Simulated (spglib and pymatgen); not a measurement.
```cif
data_Ca4Pd4Zn4
_chemical_formula_sum 'Ca4 Zn4 Pd4'
_space_group_name_H-M_alt 'P 1'
_space_group_IT_number 1
_cell_length_a 7.14231
_cell_length_b 4.35036
_cell_length_c 7.73506
_cell_angle_alpha 90.000
_cell_angle_beta 90.000
_cell_angle_gamma 90.000
loop_
_space_group_symop_operation_xyz
  'x, y, z'
loop_
_atom_site_label
_atom_site_type_symbol
_atom_site_fract_x
_atom_site_fract_y
_atom_site_fract_z
_atom_site_occupancy
Ca1 Ca 0.51132 0.25000 0.80772 1
Ca2 Ca 0.48868 0.75000 0.19228 1
Ca3 Ca 0.98868 0.75000 0.30772 1
Ca4 Ca 0.01132 0.25000 0.69228 1
Zn1 Zn 0.66698 0.25000 0.42179 1
Zn2 Zn 0.33302 0.75000 0.57821 1
Zn3 Zn 0.83302 0.75000 0.92179 1
Zn4 Zn 0.16698 0.25000 0.07821 1
Pd1 Pd 0.79419 0.25000 0.10222 1
Pd2 Pd 0.20581 0.75000 0.89778 1
Pd3 Pd 0.70581 0.75000 0.60222 1
Pd4 Pd 0.29419 0.25000 0.39778 1
```

Question: Reduce this cell to its standard setting and name the space group.

Answer: Orthorhombic, point group mmm, Pearson symbol oP12; the primitive cell holds 12 atoms. Sites, in one of the equivalent choices of origin:

Space group Pnma (No. 62); a = 7.1423 Å, b = 4.3504 Å, c = 7.7351 Å, α = 90.00°, β = 90.00°, γ = 90.00°

| atom | site | symmetry | x | y | z |
|---|---|---|---|---|---|
| Ca | 4c | .m. | 0.0113 | 0.2500 | 0.6923 |
| Zn | 4c | .m. | 0.1670 | 0.2500 | 0.0782 |
| Pd | 4c | .m. | 0.2942 | 0.2500 | 0.3978 |

The structure is the DFT-relaxed one (GGA, GGA+U or r2SCAN) of Materials Project entry mp-1213948. Worked out with spglib and pymatgen to 0.01 Å.
